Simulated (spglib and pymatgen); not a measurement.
An unreduced description of a crystal follows.

```xyz
12
Lattice="7.1652 0.0000 8.8155 0.0000 0.0000 8.8155 7.1652 -4.7861 0.0000" Properties=species:S:1:pos:R:3 pbc="T T T"
Pt     4.8442    -0.9967     8.1327
Pt     8.4268    -0.9967    10.9119
Pt     8.2938    -3.3898     6.5041
Pt    11.8764    -3.3898    12.5404
Y      5.5468    -0.9967    11.0036
Y      1.9642    -0.9967     8.0409
Y      7.5912    -3.3898     3.6332
Y      2.9229    -0.9967     4.3746
Y      6.5055    -0.9967    14.6700
Y     11.1738    -3.3898    15.4114
Y      6.6325    -3.3898     8.7823
Y     10.2151    -3.3898    10.2623
```

Problem. What is the symmetry of this crystal? Give space group, standard cell and sites.

Solution. Orthorhombic, point group mmm, Pearson symbol oP12; the primitive cell holds 12 atoms. Sites, in one of the equivalent choices of origin:

Space group Pnma (No. 62); a = 7.1652 Å, b = 4.7861 Å, c = 8.8155 Å, α = β = γ = 90.00°

```tsv
atom	site	symmetry	x	y	z
Y	4c	.m.	0.1427	0.2500	0.4180
Y	4c	.m.	0.0089	0.2500	0.8339
Pt	4c	.m.	0.2407	0.2500	0.0924
```

The structure is the DFT-relaxed one (GGA, GGA+U or r2SCAN) of Materials Project entry mp-1102657. Analysis: spglib and pymatgen, 0.01 Å.
